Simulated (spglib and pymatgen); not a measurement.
# Dy(SiPt)2 in I4/mmm

Space group I4/mmm (No. 139); a = b = 4.1942 Å, c = 9.8704 Å, α = β = γ = 90.00°

```json
[
 {"atom": "Dy", "site": "2a", "symmetry": "4/mmm", "x": "0.0000", "y": "0.0000", "z": "0.0000"},
 {"atom": "Si", "site": "4e", "symmetry": "4mm", "x": "0.0000", "y": "0.0000", "z": "0.3823"},
 {"atom": "Pt", "site": "4d", "symmetry": "-4m2", "x": "0.0000", "y": "0.5000", "z": "0.2500"}
]
```

**Question.** Do the factor-group analysis of the Γ-point phonons.

**Answer.** Point group 4/mmm, 5 atoms in the primitive cell, 15 modes. Γ = A1g + B1g + 2Eg + 3A2u + 3Eu. Acoustic: A2u + Eu. IR active: 2A2u + 2Eu. Raman active: A1g + B1g + 2Eg. Silent: none. (Labels as in phonopy's character tables, standard setting.)

**Question.** State what symmetry allows for the dielectric, piezoelectric and elastic tensors.

**Answer.** Point group: 4/mmm
Centre of inversion: yes
Chiral (Sohncke) group: no
Spontaneous polarisation: forbidden
Dielectric tensor: 2 independent; non-zero ε11, ε22, ε33
Piezoelectric tensor: all zero
Elastic tensor: 6 independent; non-zero C11, C12, C13, C22, C23, C33, C44, C55, C66

(Cartesian frame: a along x, b in the xy plane; Voigt indices.)

Structure: Materials Project mp-3148, relaxed with DFT. Worked out with spglib and pymatgen to 0.01 Å.
